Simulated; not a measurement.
Unnamed-code run on Tc (P-1, 2 atoms in the cell): self-consistent single point.

Computed with PBEsol, default PAW files made with PBE (plane waves; the unnamed code).

```
CELL_PARAMETERS angstrom
      2.73658     0.00000     0.00000
     -1.36829     2.36995     0.00000
      0.00000     0.00000     4.39490
ATOMIC_POSITIONS crystal
  Tc 0.33168 0.66549 0.25249
  Tc 0.66832 0.33451 0.74751
```

Reference input (self-consistent single point, DFT, PBE, plane waves, default PAW files): basis.ecutwfc = 500 eV; kpoints.mp_grid.grid = 10 10 6; hamiltonian.xc = pbe; hamiltonian.pseudopotentials = {kind: paw} (the program's default PAW files); scf.occupations.method = fermi_dirac; scf.occupations.width = 0.1 eV. This run's input differs from it in these lines:

Input for the unnamed code:
```diff
@@ -13,3 +13,3 @@
 hamiltonian:
-  xc: pbe
+  xc: pbesol
   pseudopotentials: { kind: paw }
```

The program printed (abridged):

```
SCF iter   1: F=—  HF=-10675.773272 eV  |F-HF|=—  |Δ(HF+E_count)|=         —  Δρ=6.10e-2  dr2=1.03e0  ethr=3.10e-3  ⟨swp⟩=5.0  Hψ=22884  notcnv=0
all-band conjugate gradients solve this SCF's bands
preconditioner: auto → none
SCF iter   2: F=—  HF=-10675.488500 eV  |F-HF|=—  |Δ(HF+E_count)|=   2.85e-1  Δρ=3.14e-2  dr2=2.70e-1  ethr=3.10e-3  ⟨swp⟩=2.1  Hψ=9453  notcnv=0
SCF iter   3: F=—  HF=-10675.394237 eV  |F-HF|=—  |Δ(HF+E_count)|=   9.43e-2  Δρ=2.61e-3  dr2=2.33e-3  ethr=9.00e-4  ⟨swp⟩=3.0  Hψ=11516  notcnv=0
SCF iter   4: F=—  HF=-10675.395790 eV  |F-HF|=—  |Δ(HF+E_count)|=   1.55e-3  Δρ=2.65e-3  dr2=7.80e-3  ethr=7.78e-6  ⟨swp⟩=2.2  Hψ=10389  notcnv=0
SCF iter   5: F=—  HF=-10675.393823 eV  |F-HF|=—  |Δ(HF+E_count)|=   1.97e-3  Δρ=1.14e-4  dr2=6.81e-6  ethr=7.78e-6  ⟨swp⟩=2.1  Hψ=8865  notcnv=0
SCF iter   6: F=—  HF=-10675.393822 eV  |F-HF|=—  |Δ(HF+E_count)|=   8.43e-7  Δρ=1.73e-5  dr2=4.91e-8  ethr=3.33e-10  ⟨swp⟩=4.8  Hψ=30775  notcnv=0
SCF iter   7: F=-10675.393822 eV  HF=-10675.393822 eV  |F-HF|=1.10e-9  |Δ(HF+E_count)|=   3.48e-9  Δρ=4.49e-6  dr2=3.15e-9  ethr=1.64e-10  ⟨swp⟩=1.8  Hψ=19524  notcnv=0
SCF 1 converged in 7 iterations: F = -10675.393822 eV  dr2 = 3.15e-9
Free energy (F): -10675.393822 eV
Internal energy: -10675.323485 eV  (E = F + TS)
E sigma→0 (E₀):  -10675.358654 eV
Entropy (-TS):   -0.070338 eV (-35.169 meV/atom)
Fermi energy:    22.318235 eV
--- Forces (eV/Å), atoms counted from 1 ---
  atom   1  Tc     0.01849684     0.01789511    -0.00854344
  atom   2  Tc    -0.01849684    -0.01789511     0.00854344
--- Stress (GPa, compression-positive) ---
       -4.482845       0.126329      -0.028566
        0.126329      -4.726737      -0.027229
       -0.028566      -0.027229      -6.289698
  P = ⅓ Tr σ = -5.1664 GPa (-51.664 kbar)
  The stress holds the Pulay correction. Without it, at fixed plane waves, as pw.x and ABINIT print it: P = -5.1846 GPa
```

The run converged in 7 iterations. Against the reference run the pressure goes from 4.37 to -5.17 GPa and the largest force goes from 0.035 to 0.027 eV/Å.

The starting cell comes from a database of computed structures (which also holds hypothetical and non-ambient phases and stackings), without a prior relaxation at this level. Its atoms were displaced at random from the sites of space group no. 194. Spin polarisation is off. With a pressure of about -5 GPa the cell is away from its equilibrium volume at this level. The unnamed code's pressure includes its estimate of the finite-basis (Pulay) stress.
